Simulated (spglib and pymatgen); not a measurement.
Lu3Co2Si3 in Cmcm

Space group Cmcm (No. 63); a = 4.0519 Å, b = 10.0464 Å, c = 13.3248 Å, α = 90.00°, β = 90.00°, γ = 90.00°

```tsv
atom	site	symmetry	x	y	z
Lu	4c	m2m	0.0000	0.1356	0.2500
Lu	8f	m..	0.0000	0.4168	0.1112
Co	8f	m..	0.0000	0.7107	0.0841
Si	4c	m2m	0.0000	0.1689	0.7500
Si	8f	m..	0.0000	0.1181	0.0394
```

Q: Describe the stacking of atomic layers parallel to (010) and the surface mesh of an ideal cut.

A: Surface mesh 4.052 Å × 13.325 Å, angle 90.0°, area 53.99 Å². The stacking repeats (up to a lateral shift) every 5.023 Å. Layers (atoms within 0.1 Å grouped), per mesh:

```json
[
 {"layer": "1", "height (Å)": "0.00", "atoms": "Lu2", "gap to next (Å)": "0.35"},
 {"layer": "2", "height (Å)": "0.35", "atoms": "Si2", "gap to next (Å)": "0.18"},
 {"layer": "3", "height (Å)": "0.53", "atoms": "Lu", "gap to next (Å)": "0.33"},
 {"layer": "4", "height (Å)": "0.86", "atoms": "Si", "gap to next (Å)": "0.42"},
 {"layer": "5", "height (Å)": "1.28", "atoms": "Co2", "gap to next (Å)": "0.79"},
 {"layer": "6", "height (Å)": "2.07", "atoms": "Co2", "gap to next (Å)": "0.42"},
 {"layer": "7", "height (Å)": "2.49", "atoms": "Si", "gap to next (Å)": "0.33"},
 {"layer": "8", "height (Å)": "2.83", "atoms": "Lu", "gap to next (Å)": "0.18"},
 {"layer": "9", "height (Å)": "3.00", "atoms": "Si2", "gap to next (Å)": "0.35"},
 {"layer": "10", "height (Å)": "3.35", "atoms": "Lu2", "gap to next (Å)": "1.67"}
]
```

The structure is the DFT-relaxed one (GGA, GGA+U or r2SCAN) of Materials Project entry mp-1210815. By spglib and pymatgen, symprec 0.01 Å.
